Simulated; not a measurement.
# Dielectric response of KMgF3 (001), KF faces films, part 4 of 4

Wanted: ε of perovskite KMgF3 (001), KF faces by finite fields on slabs, and the band edges against the vacuum where run.

Plane-wave DFT, PBEsol, built-in PAW.

So far, gap on the k-mesh (eV): step 2 (relaxation, 12 atoms, units 2) 5.83; step 11 (atoms held, 17 atoms, units 3, field -0.05 V/Å) 5.55; step 13 (relaxing the slab, 27 atoms, units 5) 5.89; step 14 (atoms held, 27 atoms, units 5, field 0.05 V/Å) 5.36; step 15 (single point, 27 atoms, units 5, field -0.05 V/Å) 5.36.

### Step 17. Relaxing in the field, 27 atoms, units 5, field 0.03 V/Å

This step: plane-wave DFT, PBEsol, built-in PAW.

The same pair of relaxations in the field for this thickness.

input.yaml

```yaml
crystal:
  lattice:
    - [3.99, 0.0, 0.0]
    - [0.0, 3.99, 0.0]
    - [0.0, 0.0, 37.95]
  atoms:
    - { symbol: K, position: [0.0, 0.0, 0.2395929628] }
    - { symbol: F, position: [0.5, 0.5, 0.237179111] }
    - { symbol: Mg, position: [0.5, 0.5, 0.2892396875] }
    - { symbol: F, position: [0.0, 0.5, 0.2899021879] }
    - { symbol: F, position: [0.5, 0.0, 0.2899021879] }
    - { symbol: K, position: [0.0, 0.0, 0.342557001] }
    - { symbol: F, position: [0.5, 0.5, 0.3421694932] }
    - { symbol: Mg, position: [0.5, 0.5, 0.394772245] }
    - { symbol: F, position: [0.0, 0.5, 0.3948428212] }
    - { symbol: F, position: [0.5, 0.0, 0.3948428212] }
    - { symbol: K, position: [0.0, 0.0, 0.4474335338] }
    - { symbol: F, position: [0.5, 0.5, 0.4473983408] }
    - { symbol: Mg, position: [0.5, 0.5, 0.5] }
    - { symbol: F, position: [0.0, 0.5, 0.5000000001] }
    - { symbol: F, position: [0.5, 0.0, 0.5000000001] }
    - { symbol: K, position: [0.0, 0.0, 0.5525664662] }
    - { symbol: F, position: [0.5, 0.5, 0.5526016592] }
    - { symbol: Mg, position: [0.5, 0.5, 0.605227755] }
    - { symbol: F, position: [0.0, 0.5, 0.6051571788] }
    - { symbol: F, position: [0.5, 0.0, 0.6051571788] }
    - { symbol: K, position: [0.0, 0.0, 0.6574429989] }
    - { symbol: F, position: [0.5, 0.5, 0.6578305067] }
    - { symbol: Mg, position: [0.5, 0.5, 0.7107603124] }
    - { symbol: F, position: [0.0, 0.5, 0.7100978121] }
    - { symbol: F, position: [0.5, 0.0, 0.7100978121] }
    - { symbol: K, position: [0.0, 0.0, 0.7604070372] }
    - { symbol: F, position: [0.5, 0.5, 0.7628208888] }
kpoints:
  mp_grid: { grid: [8, 8, 1] }
hamiltonian:
  xc: pbesol
scf:
  occupations: { method: fixed }
  convergence: { dr2_threshold: 1.0e-10 }
efield:
  axis: 3
  dipole_correction: true
  ramp_position: 0.97
  ramp_width: 0.06
  amplitude: 0.03
relax:
  f_tol: 0.0006
  max_steps: 70
output:
  write_potential: true
  write_density: true
  volumetric_format: npy
```

The run is started by

```console
$ dft run input.yaml --threads 4 --pin off --max-ram 12288MiB --backend cpu --events-out ev --progress --plain --runs-dir out
```

Numbers of over 12 decimals in the logs are rounded to 6 here.

Log:

```text
[...]
Crystal: 27 atoms, lattice volume = 604.168 Å³
Basis set: ecut = 420 eV, 11791 PW (Γ), exchange–correlation on 54×54×512 points (8 copies of the dense FFT grid, shifted against one another)
Bands: 135, of which v1, the nominal top of the filled ones, is band 108 counted from 1 (107 counted from 0)
Symmetry: 8 space group operations
k-points: 15 of 64
[...]
- { symbol: K, position: [0, 0.0, 0.552627] }
[...]
- { symbol: Mg, position: [0.5, 0.5, 0.605245] }
[...]
- { symbol: K, position: [0, 0.0, 0.657519] }
    - { symbol: F, position: [0.5, 0.5, 0.657820] }
    - { symbol: Mg, position: [0.5, 0.5, 0.710787] }
    - { symbol: F, position: [0, 0.5, 0.710087] }
    - { symbol: F, position: [0.5, 0.0, 0.710087] }
    - { symbol: K, position: [0, 0.0, 0.760529] }
    - { symbol: F, position: [0.5, 0.5, 0.762814] }
[key lines of the parts left out:]
SCF converged after 6 iterations
Free energy (F): -31506.213362 eV
Fermi energy:    -1.072068 eV
Dipole field:    D = 0.015443 V/Å  (p = 0.051561 e·Å, saw-weighted, corrected)
```

The job ended after 3.9 min (4 threads of Arm Neoverse V1, shared host; peak memory 2.1 GiB).

Hardly anything moved in the relaxation; the energy changed by under 0.2 meV an atom.

The relaxation took 7 steps and lowered the energy by 3.1e-4 eV; the largest force on the free atoms ends at 1.1e-4 eV/Å.

The dipole is 0.0516 e·Å, and the gap on the mesh 5.783 eV.

### Step 18. Relaxing in the field, 27 atoms, units 5, field -0.03 V/Å

The opposite sign, again from the field-free geometry; the difference of the two cancels what relaxes without a field.

Edit input.yaml of step 17 so:

```diff
@@ -45,3 +45,3 @@
   ramp_width: 0.06
-  amplitude: 0.03
+  amplitude: -0.03
 relax:
```

Log:

```text
[...]
Crystal: 27 atoms, lattice volume = 604.168 Å³
Basis set: ecut = 420 eV, 11791 PW (Γ), exchange–correlation on 54×54×512 points (8 copies of the dense FFT grid, shifted against one another)
Bands: 135, of which v1, the nominal top of the filled ones, is band 108 counted from 1 (107 counted from 0)
Symmetry: 8 space group operations
k-points: 15 of 64
[...]
- { symbol: K, position: [0, 0.0, 0.552508] }
[...]
- { symbol: Mg, position: [0.5, 0.5, 0.605221] }
[...]
- { symbol: K, position: [0, 0.0, 0.657394] }
    - { symbol: F, position: [0.5, 0.5, 0.657861] }
    - { symbol: Mg, position: [0.5, 0.5, 0.710770] }
    - { symbol: F, position: [0, 0.5, 0.710149] }
    - { symbol: F, position: [0.5, 0.0, 0.710149] }
    - { symbol: K, position: [0, 0.0, 0.760337] }
    - { symbol: F, position: [0.5, 0.5, 0.762867] }
[key lines of the parts left out:]
SCF converged after 6 iterations
Free energy (F): -31506.213362 eV
Fermi energy:    -1.072068 eV
Dipole field:    D = -0.015443 V/Å  (p = -0.051561 e·Å, saw-weighted, corrected)
```

Elapsed: 3.9 min, on 4 threads; peak memory 2.1 GiB; 16 min of CPU time.

No atom moved by 0.005 Å in the relaxation.

The relaxation took 7 steps and lowered the energy by 3.1e-4 eV; the largest force on the free atoms ends at 1.1e-4 eV/Å.

The dipole is -0.0516 e·Å, and the gap on the mesh 5.783 eV.

### Step 19. Response with the atoms relaxed, 27 atoms, units 5

This step: plane-wave DFT, PBEsol, built-in PAW; response to a field along the normal, atoms relaxed.

This step gave:

| Quantity | Value |
| --- | --- |
| equivalent conductor thickness p/(ε₀AE) | 19.54 Å |
| inner field over outer field | 0.1422 |
| local ε in the middle | 7.034 |

Local field over the applied field, running mean. From the potentials at -0.03 and 0.03 V/Å; running mean over 3.99 Å, taken twice. Local field over applied field against z:

z (Å), local field over applied field and a bar from the least value:
```
        5      0.989 ##############################
        6      0.866 ##########################
        7      0.683 ###################
        8      0.491 ############
        9      0.256 ####
       10      0.180 #
       11      0.154 #
       12      0.137 
       13      0.157 #
       14      0.151 
       15      0.145 
       16      0.141 
       17      0.143 
       18      0.142 
       19      0.142 
       20      0.142 
       21      0.143 
       22      0.141 
       23      0.145 
       24      0.151 #
       25      0.156 #
       26      0.137 
       27      0.156 #
       28      0.181 ##
       29      0.266 #####
       30      0.502 #############
       31      0.692 ####################
       32      0.875 ##########################
       33      0.987 ##############################
```

The induced dipole is that of a conductor 19.54 Å thick.

### Step 20. Electronic ε from the series

This step: plane-wave DFT, PBEsol, built-in PAW; permittivity from the thickness series, atoms held.

Each added layer adds t(1 − 1/ε) to the dipole term, so the slope against thickness gives ε without a choice of where the film ends.

This step gave:

```yaml
slope: 0.5280
intercept_of_the_fit: 1.321 Å
eps_of_the_interior: 2.119
```

Table of equivalent conductor thickness by distance between the outer atoms:

| distance between the outer atoms (Å) | equivalent conductor thickness (Å) |
| --- | --- |
| 7.97 | 5.53 |
| 11.96 | 7.64 |
| 19.95 | 11.9 |

By hand, from the thinnest and the thickest film: slope = (11.855 − 5.531) / (19.948 − 7.972) = 0.528, so ε = 1/(1 − 0.528) = 2.12.

### Step 21. Static ε from the series

This step: plane-wave DFT, PBEsol, built-in PAW; permittivity from the thickness series, atoms relaxed.

The same fit for the relaxed films. The nearer its slope lies to 1, the more ε hangs on small errors.

This step gave:

```
slope                : 0.8569
intercept of the fit : 2.440 Å
ε of the interior    : 6.988
```

The equivalent conductor thickness by distance between the outer atoms:

| distance between the outer atoms (Å) | equivalent conductor thickness (Å) |
| --- | --- |
| 7.97 | 9.27 |
| 19.95 | 19.5 |

By hand, from the thinnest and the thickest film: slope = (19.535 − 9.272) / (19.950 − 7.972) = 0.857, so ε = 1/(1 − 0.857) = 6.98. One nm of such a film has the capacitance of 3.9/6.98 = 0.56 nm of SiO₂ (its equivalent oxide thickness).

### Step 22. A changed input

This step: plane-wave DFT, PBEsol, built-in PAW, but for the change named below.

System of this step: KMgF3 (001), KF faces, 2 units. The cell holds 12 atoms: 3 K, 7 F and 2 Mg. Cell: a = 3.990 Å, b = 3.990 Å, c = 25.980 Å, α = 90.0°, β = 90.0°, γ = 90.0°. It derives from KMgF3 (perovskite KMgF3). Vacuum lies along c.

A run with a changed input: it repeats the earlier run at 0.05 V/Å, 2 units with kpoints.mp_grid.grid from [8, 8, 1] to [6, 6, 1], hamiltonian.xc from pbesol to revpbe, scf.mixing.algorithm to broyden and scf.mixing.beta to 0.05.

input.yaml

```yaml
crystal:
  lattice:
    - [3.99, 0.0, 0.0]
    - [0.0, 3.99, 0.0]
    - [0.0, 0.0, 25.98]
  atoms:
    - { symbol: K, position: [0.0, 0.0, 0.3500154504] }
    - { symbol: F, position: [0.5, 0.5, 0.3465771231] }
    - { symbol: Mg, position: [0.5, 0.5, 0.4226615589] }
    - { symbol: F, position: [0.0, 0.5, 0.4235181927] }
    - { symbol: F, position: [0.5, 0.0, 0.4235181927] }
    - { symbol: K, position: [0.0, 0.0, 0.5000000001] }
    - { symbol: F, position: [0.5, 0.5, 0.5] }
    - { symbol: Mg, position: [0.5, 0.5, 0.5773384411] }
    - { symbol: F, position: [0.0, 0.5, 0.576481807] }
    - { symbol: F, position: [0.5, 0.0, 0.576481807] }
    - { symbol: K, position: [0.0, 0.0, 0.6499845499] }
    - { symbol: F, position: [0.5, 0.5, 0.6534228771] }
kpoints:
  mp_grid: { grid: [6, 6, 1] }
hamiltonian:
  xc: revpbe
scf:
  occupations: { method: fixed }
  convergence: { dr2_threshold: 1.0e-10 }
  mixing: { algorithm: broyden, beta: 0.05 }
efield:
  axis: 3
  dipole_correction: true
  ramp_position: 0.97
  ramp_width: 0.06
  amplitude: 0.05
output:
  write_potential: true
  write_density: true
  volumetric_format: npy
```

Log:

```text
[...]
Crystal: 12 atoms, lattice volume = 413.604 Å³
Basis set: ecut = 420 eV, 8087 PW (Γ)
Bands: 60, of which v1, the nominal top of the filled ones, is band 48 counted from 1 (47 counted from 0)
Symmetry: 8 space group operations
k-points: 10 of 36
[...]
SCF iter   1: F=—  HF=-14167.848967 eV  |F-HF|=—  |Δ(HF+E_count)|=         —  Δρ=6.98e-2  dr2=2.02e1  ethr=3.10e-3  p=0.049 e·Å  D=2.14e-2 V/Å  ΔV_dip=-0.56 eV  dr2_dipole=4.86e-4  V_vac-E_F(+/−)=13.81/13.18 eV  ⟨swp⟩=5.4  Hψ=2162  notcnv=0  defer=91
[...]
SCF iter  24: F=-14161.310938 eV  HF=-14161.310938 eV  |F-HF|=7.09e-11  |Δ(HF+E_count)|=  5.28e-11  Δρ=1.95e-7  dr2=9.97e-11  ethr=1.00e-12  p=0.024 e·Å  D=1.05e-2 V/Å  ΔV_dip=-0.27 eV  dr2_dipole=1.26e-14  V_vac-E_F(+/−)=6.67/5.75 eV  ⟨swp⟩=16.0  Hψ=2822  notcnv=0
SCF 1 converged in 24 iterations: F = -14161.310938 eV  dr2 = 9.97e-11
[...]
SCF converged after 24 iterations
[...]
Free energy (F): -14161.310938 eV
[...]
Internal energy: -14161.310938 eV  (E = F + TS)
E sigma→0 (E₀):  -14161.310938 eV
Fermi energy:    -2.615556 eV
Dipole field:    D = 0.010495 V/Å  (p = 0.023988 e·Å, saw-weighted, corrected)
Work function:   not extracted (applied field tilts the vacuum); planar V_es + V_field profile in the machine report
[...]
--- Band table (eV; the first three rows and the last of 10) ---
  k-point 0: bands = [... 44 lower, -2.8498, -2.8498, -2.6675, -2.6675, 2.7411, 3.1385, 3.6596, 4.5388, ... 8 higher]
  k-point 1: bands = [... 44 lower, -2.8878, -2.8682, -2.7058, -2.6902, 3.0088, 3.4092, 3.9301, 4.8133, ... 8 higher]
  k-point 2: bands = [... 44 lower, -2.9630, -2.8461, -2.7813, -2.6894, 3.7778, 4.1782, 4.7178, 5.6040, ... 8 higher]
  k-point 9: bands = [... 44 lower, -2.8024, -2.8024, -2.6156, -2.6156, 6.6860, 6.6860, 6.8226, 6.9689, ... 8 higher]
```

It took 14 s on 4 threads; peak memory 0.86 GiB.

| quantity | this run | earlier run | difference |
| --- | --- | --- | --- |
| dipole along the normal (e·Å) | 0.02399 | 0.02433 | -3.4e-4 |
| gap on the k-mesh (eV) | 5.357 | 5.628 | -0.27 |

What moves beyond 0.01 in its unit (for the dipole 0.5 % and 5e-5 e·Å): gap on the k-mesh (-0.271 eV) and dipole along the normal (-0.000344 e·Å).

The change shows in the results, which are not taken further.

### Step 23. Results

| Item | Value |
| --- | --- |
| electronic ε from the thickness series | 2.12 |
| static ε from the thickness series | 6.99 |
| local electronic ε, middle of 5 units | 2.12 |

What this shows: The films give an electronic ε of 2.12 and a static ε of 6.99. The slope of the series and the field inside the thickest film give 2.12 and 2.12, in agreement. Ions raise ε from 2.12 to 6.99. The static value rests on two thicknesses alone. The in-plane lattice constants are held at typed bulk values. Semilocal functionals tend to overestimate the electronic ε a little.

[Logs are printed without paths, hosts, clocks, repeated set-up lines and the standing remarks that a program may print on its own settings, such as how far it seeks lower states.]

[Hosts, paths, dates, database ids (printed as entryN), source tags and the programs' standing remarks are cut or masked in the printed files.]

[Maps of the electrostatic potential energy from the program leave out the sawtooth potential of an applied field or a dipole correction, so their vacuum need not be flat; planar profiles and work functions include it.]
